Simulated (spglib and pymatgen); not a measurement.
**In₆Se₇ in P2₁**

Space group P2₁ (No. 4); a = 9.6200 Å, b = 4.1343 Å, c = 18.0277 Å, α = γ = 90.00°, β = 100.91°

```json
[
 {"atom": "In", "site": "2a", "symmetry": "1", "x": "0.4737", "y": "0.7433", "z": "0.2720"},
 {"atom": "In", "site": "2a", "symmetry": "1", "x": "0.6717", "y": "0.2486", "z": "0.5338"},
 {"atom": "In", "site": "2a", "symmetry": "1", "x": "0.0157", "y": "0.7530", "z": "0.6040"},
 {"atom": "In", "site": "2a", "symmetry": "1", "x": "0.3527", "y": "0.2547", "z": "0.0470"},
 {"atom": "In", "site": "2a", "symmetry": "1", "x": "0.0688", "y": "0.7542", "z": "0.1242"},
 {"atom": "In", "site": "2a", "symmetry": "1", "x": "0.1808", "y": "0.2550", "z": "0.8131"},
 {"atom": "Se", "site": "2a", "symmetry": "1", "x": "0.7593", "y": "0.2541", "z": "0.2731"},
 {"atom": "Se", "site": "2a", "symmetry": "1", "x": "0.2462", "y": "0.2536", "z": "0.1796"},
 {"atom": "Se", "site": "2a", "symmetry": "1", "x": "0.4701", "y": "0.2465", "z": "0.4073"},
 {"atom": "Se", "site": "2a", "symmetry": "1", "x": "0.5561", "y": "0.7557", "z": "0.0919"},
 {"atom": "Se", "site": "2a", "symmetry": "1", "x": "0.1209", "y": "0.7512", "z": "0.3419"},
 {"atom": "Se", "site": "2a", "symmetry": "1", "x": "0.8358", "y": "0.2531", "z": "0.0062"},
 {"atom": "Se", "site": "2a", "symmetry": "1", "x": "0.1691", "y": "0.2418", "z": "0.5320"}
]
```

Generate every atomic position in the conventional cell.

26 atoms, in fractional coordinates:

```json
[
 {"atom": "In", "x": "0.4737", "y": "0.7433", "z": "0.2720"},
 {"atom": "In", "x": "0.5263", "y": "0.2433", "z": "0.7280"},
 {"atom": "In", "x": "0.3283", "y": "0.7486", "z": "0.4662"},
 {"atom": "In", "x": "0.6717", "y": "0.2486", "z": "0.5338"},
 {"atom": "In", "x": "0.0157", "y": "0.7530", "z": "0.6040"},
 {"atom": "In", "x": "0.9843", "y": "0.2530", "z": "0.3960"},
 {"atom": "In", "x": "0.3527", "y": "0.2547", "z": "0.0470"},
 {"atom": "In", "x": "0.6473", "y": "0.7547", "z": "0.9530"},
 {"atom": "In", "x": "0.0688", "y": "0.7542", "z": "0.1242"},
 {"atom": "In", "x": "0.9312", "y": "0.2542", "z": "0.8758"},
 {"atom": "In", "x": "0.1808", "y": "0.2550", "z": "0.8131"},
 {"atom": "In", "x": "0.8192", "y": "0.7550", "z": "0.1869"},
 {"atom": "Se", "x": "0.2407", "y": "0.7541", "z": "0.7269"},
 {"atom": "Se", "x": "0.7593", "y": "0.2541", "z": "0.2731"},
 {"atom": "Se", "x": "0.2462", "y": "0.2536", "z": "0.1796"},
 {"atom": "Se", "x": "0.7538", "y": "0.7536", "z": "0.8204"},
 {"atom": "Se", "x": "0.4701", "y": "0.2465", "z": "0.4073"},
 {"atom": "Se", "x": "0.5299", "y": "0.7465", "z": "0.5927"},
 {"atom": "Se", "x": "0.4439", "y": "0.2557", "z": "0.9081"},
 {"atom": "Se", "x": "0.5561", "y": "0.7557", "z": "0.0919"},
 {"atom": "Se", "x": "0.1209", "y": "0.7512", "z": "0.3419"},
 {"atom": "Se", "x": "0.8791", "y": "0.2512", "z": "0.6581"},
 {"atom": "Se", "x": "0.1642", "y": "0.7531", "z": "0.9938"},
 {"atom": "Se", "x": "0.8358", "y": "0.2531", "z": "0.0062"},
 {"atom": "Se", "x": "0.1691", "y": "0.2418", "z": "0.5320"},
 {"atom": "Se", "x": "0.8309", "y": "0.7418", "z": "0.4680"}
]
```

The structure is the DFT-relaxed one (GGA, GGA+U or r2SCAN) of Materials Project entry mp-567596. (spglib and pymatgen; tolerance 0.01 Å.)
